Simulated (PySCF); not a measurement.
Gas-phase reaction: 3 Sb(CH3)3 = 3 SbH3 + CH3C(CH3)2CH3 + 2 C2H3 (vinyl)

Energies from PySCF (xtb for GFN2), thermal terms from the rigid-rotor harmonic-oscillator model, ideal gas at 1 bar. † marks an energy on the PBE0/def2-TZVP geometry and frequencies; other levels use their own. Open shells (unrestricted): C2H3 (vinyl) (multiplicity 2); the rest are closed-shell singlets. GFN2 has no spin-polarisation term. B3LYP is the form with VWN-RPA correlation. Sb: scalar-relativistic def2 core potential, no spin-orbit coupling.

```json
[
 {"level": "B3LYP/def2-TZVP†", "ΔH°(298 K), kJ": "679"},
 {"level": "BLYP/def2-TZVP†", "ΔH°(298 K), kJ": "656"},
 {"level": "GFN2-xTB", "ΔH°(298 K), kJ": "681"},
 {"level": "M06-2X/def2-TZVP†", "ΔH°(298 K), kJ": "(withheld)"},
 {"level": "PBE/def2-SVP", "ΔH°(298 K), kJ": "682"},
 {"level": "PBE/def2-TZVP†", "ΔH°(298 K), kJ": "732"},
 {"level": "PBE0/def2-SVP†", "ΔH°(298 K), kJ": "(withheld)"},
 {"level": "PBE0/def2-TZVP", "ΔH°(298 K), kJ": "(withheld)"},
 {"level": "ωB97M-V/def2-TZVP†", "ΔH°(298 K), kJ": "(withheld)"},
 {"level": "ωB97X-V/def2-TZVP†", "ΔH°(298 K), kJ": "757"}
]
```

What belongs in the gaps?


- M06-2X/def2-TZVP†, ΔH°(298 K), kJ: 793
- PBE0/def2-SVP†, ΔH°(298 K), kJ: 689
- PBE0/def2-TZVP, ΔH°(298 K), kJ: 739
- ωB97M-V/def2-TZVP†, ΔH°(298 K), kJ: 751
